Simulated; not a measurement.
# Step by step: reaction energy

We look at the reaction energy. Reaction: Ni(HO)2 (P-3m1) → NiHO2 (Cm) + 1/2 H2 (gas). Negative: the products are lower in energy.

NiHO2 (Cm), 4 atoms in the cell; this is a cell whose start was taken from, or built on, an entry of a structure database, and that this text hasn't matched to a measured one; metallic (partly filled levels) with PBE; spin state with PBE: net moment 1.0 μB a cell. Conventional cell: a = 5.1098 Å, b = 2.9424 Å, c = 4.6987 Å, α = 90.00°, β = 111.07°, γ = 90.00°.

Ni(HO)2 (P-3m1), 5 atoms in the cell; this is a cell whose start was taken from, or built on, an entry of a structure database, and that this text hasn't matched to a measured one; spin state with PBE: net moment 2.0 μB a cell. Conventional cell: a = b = 3.1527 Å, c = 4.4488 Å, α = β = 90.00°, γ = 120.00°.

Setting: static, neutral cells (PAW) whose structures rest at the PBE+D3(BJ) level. The program runs with its default PAW set. Other levels take these structures. The lattices are those relaxed with PBE+D3(BJ), so at other levels the solids can be strained. A dispersion term (D3(BJ), or D4 for r2SCAN) was computed beside these levels and is taken off wherever the name lacks it. Space groups of crystals are read within 0.01 Å. The d electrons get no Hubbard U. Spin states are those reached from the starting moments, not proven ground states. Where moments are parallel, another order may lie lower.

Total energies of the cells in eV, at zero smearing width. They compare only within one column; the weights balance every element.

| cell | atoms | weight | PBE |
|---|---|---|---|
| NiHO2 (Cm) | 4 | +2 | -6988.86582 |
| Ni(HO)2 (P-3m1) | 5 | −2 | -7005.51537 |
| H2 (gas) | 2 | +1 | -31.74439 |

PBE: 2 × (-6988.86582) − 2 × (-7005.51537) + (-31.74439) = 1.555 eV; dividing by 2 gives 0.78 eV.

What follows from the PBE value: Per mole of the reaction as written, 0.777 eV × 96.485 = 75.0 kJ.
